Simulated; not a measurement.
# S on Co(0001): change of the work function, part 2 of 4

How does S on the fcc site change the work function of Co(0001) as the layer fills?

Plane-wave DFT, PBE, built-in PAW (set soft_1); PAW set soft_1.

So far, work function, upper face (eV): step 2 (the clean slab) 4.92.

## (3) The covered slab, k-mesh 4×4×1, coverage 0.111 ML

System of this step: S/Co(0001). The cell holds 37 atoms: 36 Co and 1 S. Cell: a = 7.530 Å, b = 7.530 Å, c = 25.913 Å, α = 90.0°, β = 90.0°, γ = 60.0°. Vacuum lies along c.

The clean slab as it ended is repeated in the plane and the adsorbate is set on one face; the cell's size fixes the coverage, and the k-mesh shrinks with it to keep the sampling density about even. Adsorbate and upper layers relax, since the dipole depends on the height.

Input file input.yaml:

```yaml
crystal:
  lattice:
    - [7.53, 0.0, 0.0]
    - [3.765, 6.5211712905, 0.0]
    - [0.0, 0.0, 25.9132502065]
  atoms:
    - { symbol: Co, position: [0.2222222222, 0.2222222222, 0.3473126655], spin: 1.82 }
    - { symbol: Co, position: [0.0, 0.0, 0.4258674583], spin: 1.76 }
    - { symbol: Co, position: [0.2222222222, 0.2222222222, 0.5047960311], spin: 1.74 }
    - { symbol: Co, position: [0.0, 0.0, 0.5798647242], spin: 1.79 }
    - { symbol: Co, position: [0.2222222222, 0.5555555556, 0.3473126655], spin: 1.82 }
    - { symbol: Co, position: [0.0, 0.3333333333, 0.4258674583], spin: 1.76 }
    - { symbol: Co, position: [0.2222222222, 0.5555555556, 0.5047960311], spin: 1.74 }
    - { symbol: Co, position: [0.0, 0.3333333333, 0.5798647242], spin: 1.79 }
    - { symbol: Co, position: [0.2222222222, 0.8888888889, 0.3473126655], spin: 1.82 }
    - { symbol: Co, position: [0.0, 0.6666666667, 0.4258674583], spin: 1.76 }
    - { symbol: Co, position: [0.2222222222, 0.8888888889, 0.5047960311], spin: 1.74 }
    - { symbol: Co, position: [0.0, 0.6666666667, 0.5798647242], spin: 1.79 }
    - { symbol: Co, position: [0.5555555556, 0.2222222222, 0.3473126655], spin: 1.82 }
    - { symbol: Co, position: [0.3333333333, 0.0, 0.4258674583], spin: 1.76 }
    - { symbol: Co, position: [0.5555555556, 0.2222222222, 0.5047960311], spin: 1.74 }
    - { symbol: Co, position: [0.3333333333, 0.0, 0.5798647242], spin: 1.79 }
    - { symbol: Co, position: [0.5555555556, 0.5555555556, 0.3473126655], spin: 1.82 }
    - { symbol: Co, position: [0.3333333333, 0.3333333333, 0.4258674583], spin: 1.76 }
    - { symbol: Co, position: [0.5555555556, 0.5555555556, 0.5047960311], spin: 1.74 }
    - { symbol: Co, position: [0.3333333333, 0.3333333333, 0.5798647242], spin: 1.79 }
    - { symbol: Co, position: [0.5555555556, 0.8888888889, 0.3473126655], spin: 1.82 }
    - { symbol: Co, position: [0.3333333333, 0.6666666667, 0.4258674583], spin: 1.76 }
    - { symbol: Co, position: [0.5555555556, 0.8888888889, 0.5047960311], spin: 1.74 }
    - { symbol: Co, position: [0.3333333333, 0.6666666667, 0.5798647242], spin: 1.79 }
    - { symbol: Co, position: [0.8888888889, 0.2222222222, 0.3473126655], spin: 1.82 }
    - { symbol: Co, position: [0.6666666667, 0.0, 0.4258674583], spin: 1.76 }
    - { symbol: Co, position: [0.8888888889, 0.2222222222, 0.5047960311], spin: 1.74 }
    - { symbol: Co, position: [0.6666666667, 0.0, 0.5798647242], spin: 1.79 }
    - { symbol: Co, position: [0.8888888889, 0.5555555556, 0.3473126655], spin: 1.82 }
    - { symbol: Co, position: [0.6666666667, 0.3333333333, 0.4258674583], spin: 1.76 }
    - { symbol: Co, position: [0.8888888889, 0.5555555556, 0.5047960311], spin: 1.74 }
    - { symbol: Co, position: [0.6666666667, 0.3333333333, 0.5798647242], spin: 1.79 }
    - { symbol: Co, position: [0.8888888889, 0.8888888889, 0.3473126655], spin: 1.82 }
    - { symbol: Co, position: [0.6666666667, 0.6666666667, 0.4258674583], spin: 1.76 }
    - { symbol: Co, position: [0.8888888889, 0.8888888889, 0.5047960311], spin: 1.74 }
    - { symbol: Co, position: [0.6666666667, 0.6666666667, 0.5798647242], spin: 1.79 }
    - { symbol: S, position: [0.1111111111, 0.1111111111, 0.6526873345] }
magnetization:
  spin_polarized: true
kpoints:
  mp_grid: { grid: [4, 4, 1] }
hamiltonian:
  xc: pbe
  pseudopotentials: { kind: paw, paw: { folder: soft_1 } }
scf:
  occupations: { method: fermi_dirac, width: 0.1 }
  convergence: { dr2_threshold: 1.0e-08 }
efield:
  axis: 3
  dipole_correction: true
  ramp_position: 0.97
  ramp_width: 0.06
relax:
  f_tol: 0.02
  max_steps: 60
  constraints:
    - { sites: [0, 1, 4, 5, 8, 9, 12, 13, 16, 17, 20, 21, 24, 25, 28, 29, 32, 33] }
output:
  write_potential: true
  write_density: true
  volumetric_format: npy
```

Command:

```
dft run input.yaml --threads 4 --pin off --max-ram 16384MiB --backend cpu --events-out ev --progress --plain --runs-dir out
```

Numbers of over 12 decimals in the logs are rounded to 6 here.

Output:

```text
[...]
Crystal: 37 atoms, lattice volume = 1272.455 Å³
Basis set: ecut = 420 eV, 24975 PW (Γ), exchange–correlation on 108×108×360 points (8 copies of the dense FFT grid, shifted against one another)
Bands: 410, of which v1, the nominal top of the filled ones, is band 309 counted from 1 (308 counted from 0)
Symmetry: 6 space group operations
k-points: 4 of 16 (time reversal used)
[...]
Starting moments: Σ|m| = 63.99 μB on 36 of 37 sites
[...]
SCF iter   1: F=—  HF=-185416.599451 eV  |F-HF|=—  |Δ(HF+E_count)|=         —  Δρ=3.72e-2 (↑1.15e-2 ↓3.72e-2)  dr2=4.92e1  dr2_m=4.33e0  M=62.580 μB ∫|m|=64.670 μB  β_m=1.00  ethr=3.10e-3  p=-0.000 e·Å  D=-2.65e-7 V/Å  ΔV_dip=0.00 eV  dr2_dipole=3.20e-2  V_vac-E_F(+/−)=7.46/7.46 eV  ⟨swp⟩=8.1  Hψ=16123  notcnv=0  defer=340
[...]
SCF iter  17: F=-185432.683227 eV  HF=-185432.683227 eV  |F-HF|=3.81e-9  |Δ(HF+E_count)|=  9.02e-10  Δρ=1.89e-7 (↑9.42e-8 ↓1.89e-7)  dr2=8.20e-10  dr2_m=7.00e-11  M=61.461 μB ∫|m|=67.177 μB  ethr=1.00e-12  p=-0.082 e·Å  D=-1.16e-2 V/Å  ΔV_dip=0.30 eV  dr2_dipole=9.56e-12  V_vac-E_F(+/−)=5.29/4.99 eV  ⟨swp⟩=6.5  Hψ=19182  notcnv=0
SCF 1 converged in 17 iterations: F = -185432.683227 eV  dr2 = 8.20e-10
[...]
relax step   1: F+E_penalty+E_count = -185432.68322682 eV  Δ(F+E_penalty+E_count) = +0.000e0 eV  max|allowed force component| = 2.444e0 eV/Å  Δτ_max = 0.0000 Å  (17 SCF iters, accepted)
[...]
SCF iter  14: F=-185432.948507 eV  HF=-185432.948507 eV  |F-HF|=2.04e-10  |Δ(HF+E_count)|=   1.46e-9  Δρ=2.25e-7 (↑6.81e-8 ↓2.25e-7)  dr2=1.09e-9  dr2_m=1.41e-10  M=61.295 μB ∫|m|=66.979 μB  ethr=1.00e-12  p=-0.055 e·Å  D=-7.88e-3 V/Å  ΔV_dip=0.20 eV  dr2_dipole=1.15e-12  V_vac-E_F(+/−)=5.19/4.99 eV  ⟨swp⟩=6.4  Hψ=17873  notcnv=0
SCF 2 converged in 14 iterations: F = -185432.948507 eV  dr2 = 1.09e-9
[...]
relax step   2: F+E_penalty+E_count = -185432.94850659 eV  Δ(F+E_penalty+E_count) = -2.653e-1 eV  max|allowed force component| = 1.499e0 eV/Å  Δτ_max = 0.1188 Å  (14 SCF iters, accepted)
SCF iter   1: F=—  HF=-185433.083119 eV  |F-HF|=—  |Δ(HF+E_count)|=         —  Δρ=2.66e-3 (↑2.66e-3 ↓1.59e-3)  dr2=1.28e-1  dr2_m=4.10e-2  M=61.056 μB ∫|m|=66.719 μB  β_m=1.00  ethr=1.72e-4  p=-0.055 e·Å  D=-7.88e-3 V/Å  ΔV_dip=0.20 eV  dr2_dipole=2.88e-2  V_vac-E_F(+/−)=5.18/4.97 eV  ⟨swp⟩=5.9  Hψ=9241  notcnv=0  defer=418
[...]
SCF iter  14: F=-185433.072785 eV  HF=-185433.072785 eV  |F-HF|=2.76e-9  |Δ(HF+E_count)|=   2.03e-8  Δρ=4.96e-7 (↑1.67e-7 ↓4.96e-7)  dr2=6.92e-9  dr2_m=7.49e-10  M=60.971 μB ∫|m|=66.603 μB  ethr=1.00e-12  p=-0.027 e·Å  D=-3.89e-3 V/Å  ΔV_dip=0.10 eV  dr2_dipole=1.32e-9  V_vac-E_F(+/−)=5.09/4.99 eV  ⟨swp⟩=6.8  Hψ=19309  notcnv=0
SCF 3 converged in 14 iterations: F = -185433.072785 eV  dr2 = 6.92e-9
relax step   3: F+E_penalty+E_count = -185433.07278459 eV  Δ(F+E_penalty+E_count) = -1.243e-1 eV  max|allowed force component| = 4.758e-1 eV/Å  Δτ_max = 0.1509 Å  (14 SCF iters, accepted)
[...]
relax step   4: F+E_penalty+E_count = -185433.08308532 eV  Δ(F+E_penalty+E_count) = -1.030e-2 eV  max|allowed force component| = 2.001e-2 eV/Å  Δτ_max = 0.0371 Å  (13 SCF iters, accepted)
SCF iter   1: F=—  HF=-185433.083704 eV  |F-HF|=—  |Δ(HF+E_count)|=         —  Δρ=2.52e-4 (↑2.52e-4 ↓1.75e-4)  dr2=4.51e-4  dr2_m=4.11e-4  M=61.071 μB ∫|m|=66.719 μB  β_m=1.00  ethr=2.59e-6  p=-0.035 e·Å  D=-4.93e-3 V/Å  ΔV_dip=0.13 eV  dr2_dipole=3.16e-8  V_vac-E_F(+/−)=5.12/4.99 eV  ⟨swp⟩=3.0  Hψ=5756  notcnv=0  defer=418
[...]
SCF iter  11: F=-185433.083597 eV  HF=-185433.083597 eV  |F-HF|=5.91e-9  |Δ(HF+E_count)|=   1.11e-9  Δρ=5.03e-7 (↑1.76e-7 ↓5.03e-7)  dr2=7.90e-9  dr2_m=4.15e-10  M=61.070 μB ∫|m|=66.718 μB  ethr=1.00e-12  p=-0.035 e·Å  D=-5.01e-3 V/Å  ΔV_dip=0.13 eV  dr2_dipole=8.74e-10  V_vac-E_F(+/−)=5.12/4.99 eV  ⟨swp⟩=6.6  Hψ=18633  notcnv=0
SCF 5 converged in 11 iterations: F = -185433.083597 eV  dr2 = 7.90e-9
relax step   5: F+E_penalty+E_count = -185433.08359743 eV  Δ(F+E_penalty+E_count) = -5.121e-4 eV  max|allowed force component| = 4.782e-3 eV/Å  Δτ_max = 0.0058 Å  (11 SCF iters, accepted)
NSCF: frozen V_eff on 4 k-points
[...]
SCF converged after 11 iterations
Magnetization: 61.0702 μB (339.5351 up, 278.4649 down)
Absolute magnetization: 66.7776 μB (∫|ρ↑−ρ↓|, with the PAW one-centre terms)
[...]
Per-site moments (μB) at R_I (Å): [(1.824633, 1.030734), (1.765293, 1.028020), (1.777145, 0.996915), (1.464019, 0.900004), (1.823741, 1.030734), (1.765293, 1.028020), (1.726488, 0.997761), (1.464019, 0.900004), (1.824633, 1.030734), (1.761798, 1.028904), (1.777145, 0.996915), (1.831909, 0.997314), (1.823741, 1.030734), (1.765293, 1.028020), (1.726488, 0.997761), (1.464019, 0.900004), (1.823741, 1.030734), (1.764336,  [...]
Free energy (F): -185433.083597 eV
[...]
Internal energy: -185431.838823 eV  (E = F + TS)
E sigma→0 (E₀):  -185432.461210 eV
Entropy (-TS):   -1.244775 eV (-33.643 meV/atom)
Fermi energy:    2.502069 eV
Dipole field:    D = -0.005027 V/Å  (p = -0.035350 e·Å, saw-weighted, corrected)
Work function:   Φ+ = 5.1194 eV   Φ− = 4.9892 eV
[...]
--- Forces (eV/Å), atoms counted from 1 ---
  atom   1  Co     0.00022333     0.00012894     0.48797806
  atom   2  Co    -0.01188172    -0.00685991    -0.45600279
  atom   3  Co     0.00004589     0.00002649    -0.00478155
  atom   4  Co    -0.00152830    -0.00088236     0.00244148
  atom   5  Co     0.00616829    -0.00356126     0.46728409
  atom   6  Co    -0.00000000     0.01371982    -0.45600279
  atom   7  Co    -0.00120088     0.00069333    -0.00000429
  atom   8  Co     0.00000000     0.00176473     0.00244148
  atom   9  Co     0.00000000    -0.00025788     0.48797806
  atom  10  Co     0.00748435    -0.00432109    -0.50595224
  atom  11  Co     0.00000000    -0.00005298    -0.00478155
  atom  12  Co     0.00134331    -0.00077556     0.00076774
  atom  13  Co     0.00000000     0.00712253     0.46728409
  atom  14  Co     0.01188172    -0.00685991    -0.45600279
  atom  15  Co     0.00000000    -0.00138666    -0.00000429
  atom  16  Co     0.00152830    -0.00088236     0.00244148
  atom  17  Co    -0.00616829    -0.00356126     0.46728409
  atom  18  Co    -0.04269630    -0.02465072    -0.48004018
  atom  19  Co     0.00120088     0.00069333    -0.00000429
  atom  20  Co     0.00051532     0.00029752     0.00262076
  atom  21  Co    -0.00368211     0.00212587     0.48666892
  atom  22  Co    -0.00000000     0.04930144    -0.48004018
  atom  23  Co    -0.00102524     0.00059192    -0.00088696
  atom  24  Co     0.00000000    -0.00059504     0.00262076
  atom  25  Co    -0.00022333     0.00012894     0.48797806
  atom  26  Co    -0.00000000     0.00864219    -0.50595224
  atom  27  Co    -0.00004589     0.00002649    -0.00478155
  atom  28  Co    -0.00000000     0.00155112     0.00076774
  atom  29  Co     0.00000000    -0.00425173     0.48666892
  atom  30  Co     0.04269630    -0.02465072    -0.48004018
  atom  31  Co     0.00000000    -0.00118384    -0.00088696
  atom  32  Co    -0.00051532     0.00029752     0.00262076
  atom  33  Co     0.00368211     0.00212587     0.48666892
  atom  34  Co    -0.00748435    -0.00432109    -0.50595224
  atom  35  Co     0.00102524     0.00059192    -0.00088696
  atom  36  Co    -0.00134331    -0.00077556     0.00076774
  atom  37  S      0.00000000    -0.00000000    -0.00025206
  max |Σ_I F_I| component: 2.70e-5 eV/Å
--- Band table (eV; the first three rows and the last of 8) ---
  k-point 0 ↑: bands = [... 305 lower, 1.3384, 1.3384, 1.3392, 1.3496, 1.3496, 1.3578, 1.3677, 1.3730, ... 97 higher]
  k-point 1 ↑: bands = [... 305 lower, 1.3426, 1.3509, 1.3598, 1.3707, 1.3961, 1.4181, 1.4232, 1.4310, ... 97 higher]
  k-point 2 ↑: bands = [... 305 lower, 1.3892, 1.3967, 1.4133, 1.4232, 1.4315, 1.4320, 1.4355, 1.4514, ... 97 higher]
  k-point 3 ↓: bands = [... 305 lower, 3.3114, 3.3579, 3.3784, 3.3852, 3.4001, 3.4174, 3.4203, 3.4278, ... 97 higher]
--- Relaxed structure (5 steps of the walk, 5 accepted, 0 SCFs on fresh bases) ---
  F+E_penalty+E_count = -185433.08359743 eV   max|allowed force component| = 4.782e-3 eV/Å
  atoms:
    - { symbol: Co, position: [0.222222, 0.222222, 0.3473126655] }
    - { symbol: Co, position: [1.1111101403313755e-11, 1.1111101403313757e-11, 0.4258674583] }
    - { symbol: Co, position: [0.221686, 0.221686, 0.505459] }
    - { symbol: Co, position: [-0.00266086, -0.00266086, 0.582081] }
    - { symbol: Co, position: [0.222222, 0.555556, 0.3473126655] }
    - { symbol: Co, position: [1.1111084274872951e-11, 0.333333, 0.4258674583] }
    - { symbol: Co, position: [0.222214, 0.555560, 0.504222] }
    - { symbol: Co, position: [-0.00266086, 0.338655, 0.582081] }
    - { symbol: Co, position: [0.222222, 0.888889, 0.3473126655] }
    - { symbol: Co, position: [-2.2222279572048365e-11, 0.666667, 0.4258674583] }
    - { symbol: Co, position: [0.221686, 0.889961, 0.505459] }
    - { symbol: Co, position: [-0.000470653, 0.666902, 0.578871] }
    - { symbol: Co, position: [0.555556, 0.222222, 0.3473126655] }
    - { symbol: Co, position: [0.333333, 1.1111101403313757e-11, 0.4258674583] }
    - { symbol: Co, position: [0.555560, 0.222214, 0.504222] }
    - { symbol: Co, position: [0.338655, -0.00266086, 0.582081] }
    - { symbol: Co, position: [0.555556, 0.555556, 0.3473126655] }
    - { symbol: Co, position: [0.333333, 0.333333, 0.4258674583] }
    - { symbol: Co, position: [0.555560, 0.555560, 0.504222] }
    - { symbol: Co, position: [0.334600, 0.334600, 0.579408] }
    - { symbol: Co, position: [0.555556, 0.888889, 0.3473126655] }
    - { symbol: Co, position: [0.333333, 0.666667, 0.4258674583] }
    - { symbol: Co, position: [0.555179, 0.889077, 0.504178] }
    - { symbol: Co, position: [0.334600, 0.664134, 0.579408] }
    - { symbol: Co, position: [0.888889, 0.222222, 0.3473126655] }
    - { symbol: Co, position: [0.666667, -2.222223468803194e-11, 0.4258674583] }
    - { symbol: Co, position: [0.889961, 0.221686, 0.505459] }
    - { symbol: Co, position: [0.666902, -0.000470653, 0.578871] }
    - { symbol: Co, position: [0.888889, 0.555556, 0.3473126655] }
    - { symbol: Co, position: [0.666667, 0.333333, 0.4258674583] }
    - { symbol: Co, position: [0.889077, 0.555179, 0.504178] }
    - { symbol: Co, position: [0.664134, 0.334600, 0.579408] }
    - { symbol: Co, position: [0.888889, 0.888889, 0.3473126655] }
    - { symbol: Co, position: [0.666667, 0.666667, 0.4258674583] }
    - { symbol: Co, position: [0.889077, 0.889077, 0.504178] }
    - { symbol: Co, position: [0.666902, 0.666902, 0.578871] }
    - { symbol: S, position: [0.111111, 0.111111, 0.643808] }
```

Run time: 26 min. Hardware: 4 threads of Arm Neoverse V1, shared host; peak memory 10 GiB; 1.7 h of CPU time.

The steps of the relaxation:

```csv
step,energy less that of the first step (eV),largest force component (eV/Å)
1,0.0000,2.4443
2,-0.2653,1.4987
3,-0.3896,0.4758
4,-0.3999,0.0200
5,-0.4004,0.0048
```

The run keeps the 6 symmetry operations that it works with, so distortions that break them were not tested.

The atoms that moved most (Å):

```csv
atom,dx,dy,dz,length
S37,0.000,0.000,-0.230,0.230
Co4,-0.030,-0.017,0.057,0.067
Co8,0.000,0.035,0.057,0.067
Co16,0.030,-0.017,0.057,0.067
Co28,0.000,-0.003,-0.026,0.026
Co12,-0.003,0.002,-0.026,0.026
Co36,0.003,0.002,-0.026,0.026
Co24,0.000,-0.017,-0.012,0.020
```

Final coordinates:

```
Co S
1.0
     7.53000    0.00000    0.00000
     3.76500    6.52117    0.00000
     0.00000    0.00000   25.91325
Co S
36 1
Direct
  0.22222 0.22222 0.34731
  0.00000 0.00000 0.42587
  0.22169 0.22169 0.50546
  0.99734 0.99734 0.58208
  0.22222 0.55556 0.34731
  0.00000 0.33333 0.42587
  0.22221 0.55556 0.50422
  0.99734 0.33866 0.58208
  0.22222 0.88889 0.34731
  0.00000 0.66667 0.42587
  0.22169 0.88996 0.50546
  0.99953 0.66690 0.57887
  0.55556 0.22222 0.34731
  0.33333 0.00000 0.42587
  0.55556 0.22221 0.50422
  0.33866 0.99734 0.58208
  0.55556 0.55556 0.34731
  0.33333 0.33333 0.42587
  0.55556 0.55556 0.50422
  0.33460 0.33460 0.57941
  0.55556 0.88889 0.34731
  0.33333 0.66667 0.42587
  0.55518 0.88908 0.50418
  0.33460 0.66413 0.57941
  0.88889 0.22222 0.34731
  0.66667 0.00000 0.42587
  0.88996 0.22169 0.50546
  0.66690 0.99953 0.57887
  0.88889 0.55556 0.34731
  0.66667 0.33333 0.42587
  0.88908 0.55518 0.50418
  0.66413 0.33460 0.57941
  0.88889 0.88889 0.34731
  0.66667 0.66667 0.42587
  0.88908 0.88908 0.50418
  0.66690 0.66690 0.57887
  0.11111 0.11111 0.64381
```

Numbers from this step:

```yaml
energy_at_zero_smearing: -185432.4612 eV
total_moment: 61.07 μB
work_function_upper_face: 5.119 eV
work_function_lower_face: 4.989 eV
dipole_along_the_normal: -0.03535 e·Å
step_between_the_vacuum_levels: 0.1302 eV
```

Running mean over 2.03561 Å of the planar mean; the ramp of the sawtooth is left out. The electron's electrostatic potential energy less the Fermi level by z:

```csv
z (Å),electron's electrostatic potential energy less the Fermi level (eV)
3.5,4.99
4.0,4.99
4.5,4.99
5.0,4.98
5.5,4.97
6.0,4.93
6.5,4.77
7.0,4.20
7.5,1.88
8.0,-3.22
8.5,-8.10
9.0,-9.85
9.5,-10.0
10.0,-10.1
10.5,-10.1
11.0,-10.1
11.5,-10.1
12.0,-10.1
12.5,-10.1
13.0,-10.2
13.5,-10.6
14.0,-10.9
14.5,-10.7
15.0,-10.1
15.5,-8.82
16.0,-4.62
16.5,0.261
17.0,2.85
17.5,3.85
18.0,4.58
18.5,4.99
19.0,5.09
19.5,5.11
20.0,5.12
20.5,5.12
21.0,5.12
21.5,5.12
22.0,5.12
22.5,5.12
```

Site moment by element, in μB:

```csv
element,atoms,mean,spread (r.m.s.),least,largest
Co,36,1.76,0.10,1.46,1.83
S,1,0.02,0.00,0.02,0.02
```

The atoms farthest from the mean of their element:

```csv
atom,"x, y, z (Å)",site moment (μB)
Co8,"1.26, 2.21, 15.08",1.46
Co4,"-0.03, -0.02, 15.08",1.46
Co16,"2.54, -0.02, 15.08",1.46
Co28,"5.02, 0.00, 15.00",1.83
Co12,"2.51, 4.35, 15.00",1.83
Co36,"7.53, 4.35, 15.00",1.83
Co33,"10.04, 5.80, 9.00",1.83
Co21,"7.53, 5.80, 9.00",1.83
```

The relaxation took 5 steps and lowered the energy by 0.40 eV; the largest force on the free atoms ends at 0.0048 eV/Å.

The covered face has 5.12 eV, +0.20 eV against the clean one; the bare back face has moved by +0.00 eV, a measure of how thin the slab is.

(Continued in part 3 of 4.)

[Logs are printed without paths, hosts, clocks, repeated set-up lines and the standing remarks that a program may print on its own settings, such as how far it seeks lower states.]

[Hosts, paths, dates, database ids (printed as entryN), source tags and the programs' standing remarks are cut or masked in the printed files.]

[Maps of the electrostatic potential energy from the program leave out the sawtooth potential of an applied field or a dipole correction, so their vacuum need not be flat; planar profiles and work functions include it.]
